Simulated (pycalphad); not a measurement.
Source of the numbers: pycalphad with the COST 507 light-alloy database (1999); pressure 1 atm. These are 1990s assessments: newer ones move some temperatures and phases. Diffusion is slow at the low end, where real alloys seldom reach equilibrium.

**Question.** How does the equilibrium phase assembly of Al-20.35Ta (wt.%) change on cooling from 1577 °C to 227 °C?

**Answer.** 
```
T (°C)        phases above        phases below
------  ------------------  ------------------
1375.3              LIQUID  AL3M_D022 + LIQUID
660.9   AL3M_D022 + LIQUID  AL3M_D022 + FCC_A1
```
Changes were sought between steps of 50 K, so a narrower field can be missed.

Database names, with the compositions (at.%) that they take in these runs: AL3M_D022: Al 75 Ta 25. FCC_A1 is fcc.
